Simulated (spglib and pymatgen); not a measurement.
```yaml
crystal:
  lattice:
    - [6.87011, 0.00000, 0.00000]
    - [0.00000, 4.42111, 0.00000]
    - [0.00000, 0.00000, 7.53137]
  atoms:
    - { symbol: Er, position: [0.48494, 0.25000, 0.20041] }
    - { symbol: Er, position: [0.51506, 0.75000, 0.79959] }
    - { symbol: Er, position: [0.01506, 0.75000, 0.70041] }
    - { symbol: Er, position: [0.98494, 0.25000, 0.29959] }
    - { symbol: Ga, position: [0.82092, 0.25000, 0.92210] }
    - { symbol: Ga, position: [0.17908, 0.75000, 0.07790] }
    - { symbol: Ga, position: [0.67908, 0.75000, 0.42210] }
    - { symbol: Ga, position: [0.32092, 0.25000, 0.57790] }
    - { symbol: Pd, position: [0.78169, 0.75000, 0.09364] }
    - { symbol: Pd, position: [0.21831, 0.25000, 0.90636] }
    - { symbol: Pd, position: [0.71831, 0.25000, 0.59364] }
    - { symbol: Pd, position: [0.28169, 0.75000, 0.40636] }
```

Compute the reciprocal basis b1, b2, b3 (a_i·b_j = 2π δ_ij).

rows in 1/Å:
```
0.9146  0.0000  0.0000
0.0000  1.4212  0.0000
0.0000  0.0000  0.8343
```

Zone volume 1.084 Å⁻³.

How many irreducible k-points remain of a Γ-centred 8×10×6 mesh, with time reversal?

120 of 480.

The structure is the DFT-relaxed one (GGA, GGA+U or r2SCAN) of Materials Project entry mp-31387. By spglib and pymatgen, symprec 0.01 Å.
